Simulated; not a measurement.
CCl2F2, charge +1, doublet, at a GFN2-xTB geometry (a state made from the parent by changing its charge; the spin is typed, not shown lowest); MP2/STO-3G run with an electronic-structure code.

Here is a job for the program.
Input for the program:
```yaml
crystal:
  periodic: [false, false, false]
  atoms:
    - {symbol: F, position_ang: [-0.08611042, -1.29728807, -1.00235985]}
    - {symbol: C, position_ang: [-0.04313498, -0.52195631, 0.02702019]}
    - {symbol: F, position_ang: [-0.11895766, -1.18414508, 1.13081656]}
    - {symbol: Cl, position_ang: [-1.25136054, 0.85614747, -0.06467858]}
    - {symbol: Cl, position_ang: [1.37515011, 0.64177231, -0.01286446]}
basis:
  gaussian:
    orbitals: STO-3G
total_charge: 1
magnetization: {spin_polarized: true, initial_magnetization: 1}
correlation: {method: mp2}
```

**Question.** Write the output that the program gives for this input, abridged.

**Answer.** 
```
Functional definition: HF
419 factors; integrals over basis functions are off by at most 2.6e-5 eV
mean field evaluation 1: about -31075.7045 eV, gradient 3.1e1 eV
mean field evaluation 2: about -31075.8715 eV, gradient 3.1e1 eV
mean field evaluation 4: about -31082.1744 eV, gradient 1.4e0 eV
mean field evaluation 8: about -31082.2227 eV, gradient 7.8e-3 eV
mean field evaluation 16: about -31082.1675 eV, gradient 5.0e-1 eV
mean field -31082.21575234 eV, -1142.2503606160 hartree, gradient 2.2e-6 eV, S^2 0.773250; 4 other end points of the search recorded, 0 dependent functions left out
13 core orbitals not correlated
reference -31082.21575234 eV, -1142.2503606160 hartree; 16, 15 occupied and 4, 5 virtual orbitals, 419 factors
second order -3.55424988 eV of doubles, -0.00000000 eV of singles
Total energy: -31085.77000223 eV, -1142.3809768901 hartree
```
